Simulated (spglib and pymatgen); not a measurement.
```cif
data_Co4Ge4Y2
_chemical_formula_sum 'Y2 Co4 Ge4'
_space_group_name_H-M_alt 'I4/mmm'
_space_group_IT_number 139
_space_group_name_Hall '-I 4 2'
_cell_length_a 3.93077
_cell_length_b 3.93077
_cell_length_c 10.05101
_cell_angle_alpha 90.000
_cell_angle_beta 90.000
_cell_angle_gamma 90.000
loop_
_atom_site_label
_atom_site_type_symbol
_atom_site_symmetry_multiplicity
_atom_site_Wyckoff_symbol
_atom_site_fract_x
_atom_site_fract_y
_atom_site_fract_z
_atom_site_occupancy
Y1 Y 2 a 0.00000 0.00000 0.00000 1
Co1 Co 4 d 0.00000 0.50000 0.25000 1
Ge1 Ge 4 e 0.00000 0.00000 0.37112 1
```

Compute the powder pattern for Fe Kα radiation (λ = 1.93735 Å).

Simulated powder pattern, Fe Kα, λ = 1.93735 Å (kinematic, ideal powder, no thermal factors, no anomalous dispersion; the 30 strongest lines at most, above 1 %, up to 2θ = 90°):

| 2θ (°) | d (Å) | I/Imax (%) | hkl |
|---|---|---|---|
| 22.23 | 5.026 | 6.7 | (002) |
| 30.69 | 3.661 | 1.3 | (101) |
| 40.79 | 2.779 | 21 | (110) |
| 44.66 | 2.550 | 100 | (103) |
| 45.35 | 2.513 | 2.4 | (004) |
| 46.94 | 2.432 | 89 | (112) |
| 59.06 | 1.965 | 71 | (200) |
| 62.62 | 1.864 | 30 | (114) |
| 63.91 | 1.830 | 1.3 | (202) |
| 65.54 | 1.790 | 27 | (105) |
| 76.97 | 1.557 | 43 | (213) |
| 77.47 | 1.548 | 1.8 | (204) |
| 84.93 | 1.435 | 22 | (116) |
| 88.38 | 1.390 | 24 | (220) |

Structure: Materials Project mp-4908, relaxed with DFT. By spglib and pymatgen, symprec 0.01 Å.
